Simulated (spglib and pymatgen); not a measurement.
Space group Pnma (No. 62); a = 7.124 Å, b = 8.940 Å, c = 6.348 Å, α = 90.00°, β = 90.00°, γ = 90.00°

```
atom  site  symmetry       x       y       z
----  ----  --------  ------  ------  ------
Tm      8d         1  0.1758  0.0613  0.1779
Tm      4c       .m.  0.0354  0.2500  0.6221
Ir      4c       .m.  0.3882  0.2500  0.4662
```

In the conventional cell, repeated periodically, the Tm atom at (0.1758, 0.0613, 0.1779) of the first cell is removed; no atom relaxes.

Task: What space group results, and how do the sites split?

Result: Triclinic, point group 1 (order 1, from 8), Pearson symbol aP15. Sites in one of the equivalent settings:

Space group P1 (No. 1); a = 6.3478 Å, b = 7.1238 Å, c = 8.9405 Å, α = β = γ = 90.00°

```json
[
 {"atom": "Tm", "site": "1a", "symmetry": "1", "x": "0.3221", "y": "0.6758", "z": "0.0613"},
 {"atom": "Tm", "site": "1a", "symmetry": "1", "x": "0.6779", "y": "0.3242", "z": "0.9387"},
 {"atom": "Tm", "site": "1a", "symmetry": "1", "x": "0.8221", "y": "0.8242", "z": "0.9387"},
 {"atom": "Tm", "site": "1a", "symmetry": "1", "x": "0.1779", "y": "0.1758", "z": "0.4387"},
 {"atom": "Tm", "site": "1a", "symmetry": "1", "x": "0.8221", "y": "0.8242", "z": "0.5613"},
 {"atom": "Tm", "site": "1a", "symmetry": "1", "x": "0.6779", "y": "0.3242", "z": "0.5613"},
 {"atom": "Tm", "site": "1a", "symmetry": "1", "x": "0.3221", "y": "0.6758", "z": "0.4387"},
 {"atom": "Tm", "site": "1a", "symmetry": "1", "x": "0.8779", "y": "0.5354", "z": "0.2500"},
 {"atom": "Tm", "site": "1a", "symmetry": "1", "x": "0.1221", "y": "0.4646", "z": "0.7500"},
 {"atom": "Tm", "site": "1a", "symmetry": "1", "x": "0.3779", "y": "0.9646", "z": "0.7500"},
 {"atom": "Tm", "site": "1a", "symmetry": "1", "x": "0.6221", "y": "0.0354", "z": "0.2500"},
 {"atom": "Ir", "site": "1a", "symmetry": "1", "x": "0.0338", "y": "0.8882", "z": "0.2500"},
 {"atom": "Ir", "site": "1a", "symmetry": "1", "x": "0.9661", "y": "0.1118", "z": "0.7500"},
 {"atom": "Ir", "site": "1a", "symmetry": "1", "x": "0.5339", "y": "0.6118", "z": "0.7500"},
 {"atom": "Ir", "site": "1a", "symmetry": "1", "x": "0.4661", "y": "0.3882", "z": "0.2500"}
]
```

Structure: Materials Project mp-1188237, relaxed with DFT. Worked out with spglib and pymatgen to 0.01 Å.
